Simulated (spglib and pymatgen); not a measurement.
Input:

```
Tc3Os
1.0
    2.74308     0.00000     0.00000
   -1.37154     2.37558     0.00000
    0.00000     0.00000     8.71921
Tc Os
3 1
Direct
  0.66667   0.33333   0.50000
  0.33333   0.66667   0.24917
  0.33333   0.66667   0.75083
  0.66667   0.33333   0.00000
```

### Question
What is the symmetry of this crystal? Give space group, standard cell and sites.

### Answer
Hexagonal, point group -6m2, Pearson symbol hP4; the primitive cell holds 4 atoms. Sites, in one of the equivalent choices of origin:

Space group P-6m2 (No. 187); a = b = 2.7431 Å, c = 8.7192 Å, α = β = 90.00°, γ = 120.00°

```csv
atom,site,symmetry,x,y,z
Tc,1f,-6m2,0.6667,0.3333,0.5000
Tc,2h,3m.,0.3333,0.6667,0.2492
Os,1e,-6m2,0.6667,0.3333,0.0000
```

Structure: Materials Project mp-1217407, relaxed with DFT. Analysis: spglib and pymatgen, 0.01 Å.
